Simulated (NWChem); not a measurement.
```json
[
 {"": "A", "SMILES": "N[Si](N)(F)CF", "formula": "CH6F2N2Si", "geometry optimised at": "B3LYP/6-31G* (spherical d)"},
 {"": "B", "SMILES": "C#C[C@@H](F)[SiH3]", "formula": "C3H5FSi", "geometry optimised at": "PBE0/def2-SVP"},
 {"": "C", "SMILES": "C1[SiH2]C[SiH2]1", "formula": "C2H8Si2", "geometry optimised at": "B3LYP/6-31G* (spherical d)"},
 {"": "D", "SMILES": "C1C[SiH2][SiH2]1", "formula": "C2H8Si2", "geometry optimised at": "B3LYP/6-31G* (spherical d)"}
]
```

**Question.** Rank by dipole moment, lowest first, as NWChem gives it at LDA (Slater exchange, VWN5)/def2-TZVP. Flexible species stand in one conformer each, which need not be the lowest.

**Answer.** C (0.22 D), D (0.76 D), B (1.56 D), A (2.64 D)
